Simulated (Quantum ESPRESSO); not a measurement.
Field gradients of Cs2LiBiCl6 from a PBE PAW density (pw.x of a modified build of Quantum ESPRESSO, JTH datasets) with the all-electron reconstruction of Petrilli and co-workers, 25 Ha, k-mesh 4×4×4 through Γ:

```yaml
crystal:
  lattice:
    - [0.00000, 5.37776, 5.37776]
    - [5.37776, 0.00000, 5.37776]
    - [5.37776, 5.37776, 0.00000]
  atoms:
    - { symbol: Cs, position: [0.75000, 0.75000, 0.75000] }
    - { symbol: Cs, position: [0.25000, 0.25000, 0.25000] }
    - { symbol: Li, position: [0.50000, 0.50000, 0.50000] }
    - { symbol: Bi, position: [0.00000, 0.00000, 0.00000] }
    - { symbol: Cl, position: [0.74627, 0.25373, 0.25373] }
    - { symbol: Cl, position: [0.25373, 0.74627, 0.74627] }
    - { symbol: Cl, position: [0.25373, 0.74627, 0.25373] }
    - { symbol: Cl, position: [0.74627, 0.25373, 0.74627] }
    - { symbol: Cl, position: [0.25373, 0.25373, 0.74627] }
    - { symbol: Cl, position: [0.74627, 0.74627, 0.25373] }
```
The geometry is a computed Materials Project entry, not a measured one. It is Cs2LiBiCl6 in Fm-3m; whether this form has been observed was not checked. Stability against distortions was not tested.

Vzz is the sum of three terms, each taken along its main axis: the smooth valence density, the ions (nucleus and frozen core) with the augmentation charges of all other spheres, and the all-electron minus smooth density in the atom's own sphere. The split hangs on the datasets.  Cores are frozen. Against all-electron runs on small test molecules, this scheme's |Vzz| missed by −3 to −9 % on Cl.

```json
[
 {"site": "Cl (atoms 5, 6, 7, 8, 9, 10)", "smooth valence density": "-0.029", "ions and other spheres": "0.110", "own sphere": "___", "Vzz (a.u.)": "___"}
]
```

Q: Some entries are withheld; supply them.

A: 
- Cl (atoms 5, 6, 7, 8, 9, 10), own sphere: 1.013
- Cl (atoms 5, 6, 7, 8, 9, 10), Vzz (a.u.): 1.094
